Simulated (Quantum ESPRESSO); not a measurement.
## Do energy and pressure agree? Two volumes of NaI (I4mm, 2 atoms in the cell)

```yaml
crystal:
  lattice:
    - [0.00000, 3.24471, 3.24471]
    - [3.24471, 0.00000, 3.24471]
    - [3.24471, 3.24471, 0.00000]
  atoms:
    - { symbol: Na, position: [0.00771, 0.00771, 0.99229] }
    - { symbol: I, position: [0.50000, 0.50000, 0.50000] }
```

Computed with LDA (PW92), PseudoDojo standard norm-conserving (LDA) pseudopotentials (plane waves; Quantum ESPRESSO 7.5).

Settings: ecutwfc = 216 Ry; occupations = smearing; smearing = fermi-dirac; degauss = 0.000734986 Ry; potentials = {Na: Na.upf, I: I.upf}; K_POINTS = automatic 3 3 3 0 0 0; conv_thr = 1e-10 Ry. This cutoff ends a ladder whose last two steps agree within 1 meV/atom.

The second cell is the first with its lattice scaled by 0.98, at the same fractional positions.

The starting cell has typed, rounded lattice constants, without a prior relaxation at this level. Its lattice was rescaled by up to half a per cent. One atom was moved a little off its site on purpose.

| cell | volume (Å³/atom) | pressure (GPa) | F less the first cell's (meV/atom) |
|---|---|---|---|
| first | 34.1606 | -1.36 | 0.00 |
| second | 32.1517 | -0.42 | ? |

**Question.** Estimate the energy of the second cell from the pressures, and the bulk modulus between the two volumes.

**Answer.** With P = −dF/dV, the trapezoid gives ΔF ≈ −(P₁ + P₂)/2 · ΔV = −(-0.890 GPa) · (-2.0089 Å³) = -11.16 meV/atom (1 eV/Å³ = 160.22 GPa). The modulus at fixed fractional positions is B = −ΔP/Δln V = 16 GPa, a mean over the interval; zero pressure lies outside it, so this is not the modulus at equilibrium. P(V) is curved, so the trapezoid lies high by about |ΔV|³·B·(1 + B′)/(12·V̄²) = 0.30 meV/atom for an assumed B′ = 4, which leaves -11.46 meV/atom. The runs gave -11.55 meV/atom, a miss of 0.09 meV/atom. Cases were kept where this miss is small, so the page shows the method and is no test of it.

Left out of this page: 15 runs of the series outside the window shown, repeating another row's setting, or not comparable.
